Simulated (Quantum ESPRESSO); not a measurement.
# CrPSe3: parallel and opposed starts

Wanted: the moments of CrPSe3 and the energy of each order that was tried.

Method: LDA; plane waves with GBRV 1.5 LDA potentials, no spin-orbit coupling, in Quantum ESPRESSO 7.5.

Experimental background.

“Incommensurate antiferromagnetic order in weakly frustrated two-dimensional van der Waals insulator CrPSe3” (2022, arxiv:2210.15094) reports for CrPSe3, monoclinic layered MPX3 type, by neutron powder diffraction, Rietveld (polycrystalline, solid-state reaction at 700 C, 25 K): moment (ordered Cr moment in the SDW state) 3.2 μB [Spin-density-wave moment from two magnetic powder peaks; unclear whether amplitude or …].

## (1) Starting point

Symmetry: C2/m, No. 12, monoclinic system. The conventional cell has a = 6.355 Å, b = 10.988 Å, c = 7.012 Å, α = 90.00°, β = 107.50°, γ = 90.00°. Nearest to Cr lie 6 Se at 2.53 to 2.54 Å. Nearest to P lie 1 P at 2.25 Å and 3 Se at 2.34 to 2.36 Å. Se has 1 P at 2.36 Å and 2 Cr at 2.54 Å nearest. Se has 1 P at 2.34 Å and 2 Cr at 2.53 to 2.54 Å nearest. Farther neighbours and most contacts between anions are not listed.

Structure file:

```cif
data_structure
_symmetry_space_group_name_H-M 'P 1'
_symmetry_Int_Tables_number 1
_cell_length_a 6.3468
_cell_length_b 6.3468
_cell_length_c 7.0118
_cell_angle_alpha 98.660
_cell_angle_beta 98.660
_cell_angle_gamma 119.916
_cell_volume 233.48
loop_
_atom_site_label
_atom_site_type_symbol
_atom_site_fract_x
_atom_site_fract_y
_atom_site_fract_z
_atom_site_occupancy
Cr1 Cr 0.33270 0.66730 0.00000 1
Cr2 Cr 0.66730 0.33270 0.00000 1
P3 P 0.05667 0.05667 0.16830 1
P4 P 0.94333 0.94333 0.83170 1
Se5 Se 0.71163 0.71163 0.22942 1
Se6 Se 0.28837 0.28837 0.77058 1
Se7 Se 0.44033 0.07620 0.22877 1
Se8 Se 0.07620 0.44033 0.22877 1
Se9 Se 0.55967 0.92380 0.77123 1
Se10 Se 0.92380 0.55967 0.77123 1
```

The cell comes from Materials Project 2023-11-01, a database of computed structures, and need not be the stable phase.

## (2) Start 1: ferro ++

The signs are those of the starting moments on the seeded atoms, the atoms that are given a moment.

The input, pw.in:

```
&CONTROL
  calculation = 'scf'
  prefix = 'pwscf'
  outdir = './tmp'
  pseudo_dir = './pseudo'
  disk_io = 'nowf'
/
&SYSTEM
  ibrav = 0
  celldm(1) = 8
  nat = 10
  ntyp = 3
  ecutwfc = 40
  ecutrho = 280
  nbnd = 53
  occupations = 'smearing'
  smearing = 'fd'
  degauss = 0.00367493
  nspin = 2
  starting_magnetization(1) = 0.2143
  starting_magnetization(2) = 0
  starting_magnetization(3) = 0
/
&ELECTRONS
  conv_thr = 2d-08
  electron_maxstep = 150
  mixing_beta = 0.3
/
ATOMIC_SPECIES
Cr     51.9961 cr_lda_v1.5.uspp.F.UPF
P      30.9738 p_lda_v1.5.uspp.F.UPF
Se     78.9710 se_lda_v1.uspp.F.UPF
CELL_PARAMETERS alat
   0.7505564616478   -1.2978152419453    0.0000000000000
   0.7505564616478    1.2978152419453    0.0000000000000
  -0.4981388929243    0.0000000000000    1.5796194692013
ATOMIC_POSITIONS crystal
Cr      0.3327040000    0.6672960000    0.0000000000
Cr      0.6672960000    0.3327040000    0.0000000000
P       0.0566710000    0.0566710000    0.1683000000
P       0.9433290000    0.9433290000    0.8317000000
Se      0.7116320000    0.7116320000    0.2294150000
Se      0.2883680000    0.2883680000    0.7705850000
Se      0.4403330000    0.0762050000    0.2287720000
Se      0.0762050000    0.4403330000    0.2287720000
Se      0.5596670000    0.9237950000    0.7712280000
Se      0.9237950000    0.5596670000    0.7712280000
K_POINTS automatic
4 4 4 0 0 0
```

On the command line:

```
> OMP_NUM_THREADS=1 mpirun -n 4 pw.x -nk 4 -in pw.in > pw.out
```

Output:

```text
Program PWSCF v.7.5 starts

     Message from routine setup:
     using ibrav=0 with symmetry is DISCOURAGED, use correct ibrav instead

     K-points division:     npool     =       4
     Subspace diagonalization in iterative solution of the eigenvalue problem:

     G-vector sticks info
     --------------------
     sticks:   dense  smooth     PW     G-vecs:    dense   smooth      PW
     Sum        2773    1585    499               124581    53813    9139

     Using Slab Decomposition

     bravais-lattice index     =            0
     lattice parameter (alat)  =       8.0000  a.u.
     unit-cell volume          =    1575.6098 (a.u.)^3
     number of atoms/cell      =           10
     number of atomic types    =            3
     number of electrons       =        74.00
     number of Kohn-Sham states=           53
     kinetic-energy cutoff     =      40.0000  Ry
     charge density cutoff     =     280.0000  Ry
     scf convergence threshold =      2.0E-08
     mixing beta               =       0.3000
     number of iterations used =            8  plain     mixing
     Exchange-correlation= SLA  PZ   NOGX NOGC
                           (   1   1   0   0   0   0   0)

     celldm(1)=   8.000000  celldm(2)=   0.000000  celldm(3)=   0.000000
     celldm(4)=   0.000000  celldm(5)=   0.000000  celldm(6)=   0.000000

     crystal axes: (cart. coord. in units of alat)
               a(1) = (   0.750556  -1.297815   0.000000 )
               a(2) = (   0.750556   1.297815   0.000000 )
               a(3) = (  -0.498139   0.000000   1.579619 )

     reciprocal axes: (cart. coord. in units 2 pi/alat)
               b(1) = (  0.666172 -0.385263  0.210080 )
               b(2) = (  0.666172  0.385263  0.210080 )
               b(3) = ( -0.000000  0.000000  0.633064 )

     PseudoPot. # 1 for Cr read from file:
     cr_lda_v1.5.uspp.F.UPF
     Pseudo is Ultrasoft + core correction, Zval = 14.0
     Generated by new atomic code, or converted to UPF format
     Using radial grid of  857 points,  6 beta functions with:
                l(1) =   0
                l(2) =   0
                l(3) =   1
                l(4) =   1
                l(5) =   2
                l(6) =   2
     Q(r) pseudized with  8 coefficients,  rinner =    0.950   0.950   0.950
                                                       0.950   0.950

     PseudoPot. # 2 for P  read from file:
     p_lda_v1.5.uspp.F.UPF
     Pseudo is Ultrasoft + core correction, Zval =  5.0
     Generated by new atomic code, or converted to UPF format
     Using radial grid of  903 points,  6 beta functions with:
                l(1) =   0
                l(2) =   0
                l(3) =   1
                l(4) =   1
                l(5) =   2
                l(6) =   2
     Q(r) pseudized with  8 coefficients,  rinner =    1.300   1.300   1.300
                                                       1.300   1.300

     PseudoPot. # 3 for Se read from file:
     se_lda_v1.uspp.F.UPF
     Pseudo is Ultrasoft + core correction, Zval =  6.0
     Generated by new atomic code, or converted to UPF format
     Using radial grid of  877 points,  6 beta functions with:
                l(1) =   0
                l(2) =   0
                l(3) =   1
                l(4) =   1
                l(5) =   2
                l(6) =   2
     Q(r) pseudized with  8 coefficients,  rinner =    1.300   1.300   1.300
                                                       1.300   1.300

     atomic species   valence    mass     pseudopotential
     Cr               14.00    51.99610     Cr( 1.00)
     P                 5.00    30.97380     P ( 1.00)
     Se                6.00    78.97100     Se( 1.00)

     Starting magnetic structure
     atomic species   magnetization
     Cr              0.214
     P               0.000
     Se              0.000

      4 Sym. Ops., with inversion, found

   Cartesian axes

     site n.     atom                  positions (alat units)
         1        Cr     tau(   1) = (   0.7505565   0.4342386   0.0000000  )
         2        Cr     tau(   2) = (   0.7505565  -0.4342386   0.0000000  )
         3        P      tau(   3) = (   0.0012328  -0.0000000   0.2658500  )
         4        P      tau(   4) = (   1.0017412  -0.0000000   1.3137695  )
         5        Se     tau(   5) = (   0.9539595  -0.0000000   0.3623884  )
         6        Se     tau(   6) = (   0.0490146  -0.0000000   1.2172311  )
         7        Se     tau(   7) = (   0.2737307  -0.4725709   0.3613727  )
         8        Se     tau(   8) = (   0.2737307   0.4725709   0.3613727  )
         9        Se     tau(   9) = (   0.7292433   0.4725709   1.2182468  )
        10        Se     tau(  10) = (   0.7292433  -0.4725709   1.2182468  )

     number of k points=    24  Fermi-Dirac smearing, width (Ry)=  0.0037
                       cart. coord. in units 2pi/alat
        k(    1) = (   0.0000000   0.0000000   0.0000000), wk =   0.0156250
        k(    2) = (   0.0000000   0.0000000   0.1582660), wk =   0.0312500
        k(    3) = (   0.0000000   0.0000000  -0.3165319), wk =   0.0156250
        k(    4) = (   0.1665431   0.0963157   0.0525200), wk =   0.0625000
        k(    5) = (   0.1665431   0.0963157   0.2107860), wk =   0.0625000
        [... 19 further k-points ...]

     Dense  grid:   124581 G-vectors     FFT dimensions: (  64,  64,  72)

     Smooth grid:    53813 G-vectors     FFT dimensions: (  50,  50,  54)

     Check: negative core charge=   -0.000001
     Generating pointlists ...
     new r_m :   0.2470 (alat units)  1.9756 (a.u.) for type    1
     new r_m :   0.2193 (alat units)  1.7546 (a.u.) for type    2
     new r_m :   0.2284 (alat units)  1.8276 (a.u.) for type    3

     Initial potential from superposition of free atoms

     starting charge      71.9993, renormalised to      74.0000

     negative rho (up, down):  1.852E-04 1.150E-04
     Starting wfcs are   52 randomized atomic wfcs +    1 random wfcs

     Self-consistent Calculation

     iteration #  1     ecut=    40.00 Ry     beta= 0.30
     Davidson diagonalization with overlap
     ethr =  1.00E-02,  avg # of iterations =  4.4

     negative rho (up, down):  0.000E+00 4.544E-04

     total energy              =    -640.44850531 Ry
     estimated scf accuracy    <       2.75219660 Ry

     total magnetization       =     4.24 Bohr mag/cell
     absolute magnetization    =     5.40 Bohr mag/cell

     iteration #  2     ecut=    40.00 Ry     beta= 0.30
     Davidson diagonalization with overlap
     ethr =  3.72E-03,  avg # of iterations =  2.1

     negative rho (up, down):  0.000E+00 1.062E-03

     total energy              =    -640.15819919 Ry
     estimated scf accuracy    <      15.32417753 Ry

     total magnetization       =     1.44 Bohr mag/cell
     absolute magnetization    =     1.73 Bohr mag/cell

     iteration #  3     ecut=    40.00 Ry     beta= 0.30
     Davidson diagonalization with overlap
     ethr =  3.72E-03,  avg # of iterations =  2.0

     negative rho (up, down):  0.000E+00 2.992E-03

     total energy              =    -641.32130032 Ry
     estimated scf accuracy    <       0.14131313 Ry

     total magnetization       =     5.47 Bohr mag/cell
     absolute magnetization    =     5.95 Bohr mag/cell

     [... further iterations left out ...]

     iteration # 10     ecut=    40.00 Ry     beta= 0.30
     Davidson diagonalization with overlap
     ethr =  4.58E-08,  avg # of iterations =  3.0

     negative rho (up, down):  0.000E+00 6.054E-03

     total energy              =    -641.34870178 Ry
     estimated scf accuracy    <       0.00001094 Ry

     total magnetization       =     5.72 Bohr mag/cell
     absolute magnetization    =     6.46 Bohr mag/cell

     iteration # 11     ecut=    40.00 Ry     beta= 0.30
     Davidson diagonalization with overlap
     ethr =  1.48E-08,  avg # of iterations =  3.2

     negative rho (up, down):  0.000E+00 6.071E-03

     total energy              =    -641.34870510 Ry
     estimated scf accuracy    <       0.00000285 Ry

     total magnetization       =     5.73 Bohr mag/cell
     absolute magnetization    =     6.47 Bohr mag/cell

     iteration # 12     ecut=    40.00 Ry     beta= 0.30
     Davidson diagonalization with overlap
     ethr =  3.85E-09,  avg # of iterations =  3.2

     negative rho (up, down):  0.000E+00 6.068E-03

     total energy              =    -641.34870621 Ry
     estimated scf accuracy    <       0.00000021 Ry

     total magnetization       =     5.73 Bohr mag/cell
     absolute magnetization    =     6.48 Bohr mag/cell

     iteration # 13     ecut=    40.00 Ry     beta= 0.30
     Davidson diagonalization with overlap
     ethr =  2.79E-10,  avg # of iterations =  5.6

     negative rho (up, down):  0.000E+00 6.069E-03

     Magnetic moment per site  (integrated on atomic sphere of radius R)
     atom   1 (R=0.247)  charge= 12.1710  magn=  2.6462
     atom   2 (R=0.247)  charge= 12.1710  magn=  2.6462
     atom   3 (R=0.219)  charge=  2.5032  magn=  0.0250
     atom   4 (R=0.219)  charge=  2.5032  magn=  0.0250
     atom   5 (R=0.228)  charge=  3.2767  magn= -0.0340
     atom   6 (R=0.228)  charge=  3.2767  magn= -0.0340
     atom   7 (R=0.228)  charge=  3.2791  magn= -0.0363
     atom   8 (R=0.228)  charge=  3.2791  magn= -0.0363
     atom   9 (R=0.228)  charge=  3.2791  magn= -0.0363
     atom  10 (R=0.228)  charge=  3.2791  magn= -0.0363

     End of self-consistent calculation

     [... lines left out ...]
     the Fermi energy is     6.5977 ev

!    total energy              =    -641.34870636 Ry
     estimated scf accuracy    <       0.00000001 Ry
     smearing contrib. (-TS)   =      -0.00277186 Ry
     internal energy E=F+TS    =    -641.34593449 Ry

     The total energy is F=E-TS. E is the sum of the following terms:
     one-electron contribution =    -347.34477496 Ry
     hartree contribution      =     199.75234116 Ry
     xc contribution           =    -231.86896352 Ry
     ewald contribution        =    -261.88453718 Ry

     total magnetization       =     5.73 Bohr mag/cell
     absolute magnetization    =     6.48 Bohr mag/cell

     convergence has been achieved in  13 iterations

=------------------------------------------------------------------------------=
   JOB DONE.
=------------------------------------------------------------------------------=
```

The job ended after 2.2 min (4 MPI ranks of Arm Neoverse V2, shared host; peak memory 1.2 GiB).

Spin moment in the atom's sphere by atom:

```tsv
atom	spin moment in the atom's sphere (μB)
Cr1	2.65
Cr2	2.65
P3	0.03
P4	0.03
Se5	-0.03
Se6	-0.03
Se7	-0.04
Se8	-0.04
Se9	-0.04
Se10	-0.04
```

Read from the output:

```
smearing term TS       : 0.03771 eV
magnetization          : 5.725 μB
absolute magnetization : 6.477 μB
final state            : ferromagnetic
```

Spin density in the ac plane of the conventional cell at fractional y = 0.000, with atoms of P and Se within 0.2 Å of it.

Values in units of 1e-2 e/Å³, 10 rows by 16 columns, each cell a mean:
```
 0.0  0.3  0.2  0.0 -0.2 -0.8 -1.1 -0.7  0.0  0.1  0.1  0.0  0.1  0.3  0.3 -0.1
 0.6  0.8  0.7  0.9 -0.1 -1.4 -2.6 -1.6 -0.4  0.0  0.0  0.1  0.5  0.9  0.6  1.0
 0.3  0.2  0.1  0.0 -1.3 -0.4 -0.3 -0.3 -0.1  0.0  0.0  0.1  0.3  0.4  0.2  0.2
 0.0 -0.2 -0.5 -0.5  0.2  0.6  0.4  0.2  0.1  0.0  0.0  0.1  0.1  0.2  0.2  0.1
 0.0  0.0 -0.1  0.0  0.1  0.1  0.1  0.1  0.1  0.0  0.1  0.1  0.1  0.1  0.1  0.0
 0.0  0.1  0.1  0.1  0.1  0.0  0.0  0.0  0.1  0.1  0.2  0.2  0.0 -0.1 -0.1  0.0
 0.1  0.2  0.2  0.2  0.1  0.0  0.0  0.0  0.1  0.3  0.6  0.5 -0.3 -0.7 -0.3  0.0
 0.3  0.3  0.4  0.5  0.2  0.0  0.0 -0.1 -0.4 -0.9 -0.4 -2.1 -0.1  0.5  0.3  0.5
 0.6  0.7  0.8  0.6  0.2  0.1  0.0 -0.1 -1.0 -2.4 -2.1 -0.5  0.6  0.6  0.6  0.7
-0.2  0.1  0.2  0.1  0.0  0.0  0.1  0.1 -0.2 -0.5 -0.6 -0.3 -0.1  0.0  0.2  0.1
```
Columns run along a (6.4 Å), rows up along c (7.0 Å), edges of the conventional cell, whose origin can differ from the input's. Atoms in or near the plane, at fractional coordinates: P at (0.06, 0.17), P at (0.94, 0.83), Se at (0.71, 0.23), Se at (0.29, 0.77).

Valence density in the ac plane of the conventional cell at fractional y = 0.000, with atoms of P and Se within 0.2 Å of it. It is the smooth field of the valence electrons, not physical close to the nuclei.

Values in e/Å³, 10 rows by 16 columns, each cell a mean:
```
0.7 0.5 0.3 0.2 0.3 0.4 0.4 0.3 0.1 0.1 0.1 0.1 0.1 0.3 0.5 0.7
0.5 0.7 0.6 0.7 0.7 0.6 0.7 0.4 0.1 0.1 0.1 0.1 0.2 0.5 0.5 0.9
0.5 0.5 0.7 0.6 1.2 0.8 0.6 0.3 0.1 0.0 0.0 0.1 0.3 0.5 0.5 0.5
0.1 0.2 0.4 0.6 0.6 0.5 0.2 0.1 0.0 0.0 0.0 0.1 0.1 0.2 0.2 0.2
0.0 0.1 0.1 0.1 0.1 0.1 0.0 0.0 0.0 0.0 0.0 0.0 0.0 0.0 0.0 0.0
0.0 0.0 0.0 0.0 0.0 0.0 0.0 0.0 0.0 0.0 0.1 0.1 0.2 0.2 0.1 0.1
0.2 0.3 0.3 0.2 0.1 0.0 0.0 0.0 0.1 0.2 0.5 0.6 0.7 0.6 0.3 0.2
0.6 0.6 0.6 0.4 0.2 0.1 0.0 0.1 0.2 0.6 0.5 1.6 0.6 0.8 0.6 0.6
0.6 0.7 0.5 0.3 0.1 0.1 0.1 0.1 0.3 0.6 0.7 0.6 0.6 0.5 0.5 0.6
0.8 0.6 0.3 0.1 0.1 0.1 0.1 0.1 0.2 0.2 0.3 0.2 0.2 0.2 0.4 0.6
```
Columns run along a (6.4 Å), rows up along c (7.0 Å), edges of the conventional cell, whose origin can differ from the input's. Atoms in or near the plane, at fractional coordinates: P at (0.06, 0.17), P at (0.94, 0.83), Se at (0.71, 0.23), Se at (0.29, 0.77).

(Continued in part 2 of 2.)

[Logs and program files are shortened in this print: banners, set-up blocks, solver, clock and traceback lines can be left out without a mark of their own.]

[Logs are printed without paths, hosts, clocks, repeated set-up lines and the standing remarks that a program may print on its own settings, such as how far it seeks lower states.]

[Hosts, paths, dates, database ids (printed as entryN), source tags and the programs' standing remarks are cut or masked in the printed files.]

[Where a cell is said to come from a database of computed structures, the database is the Materials Project.]
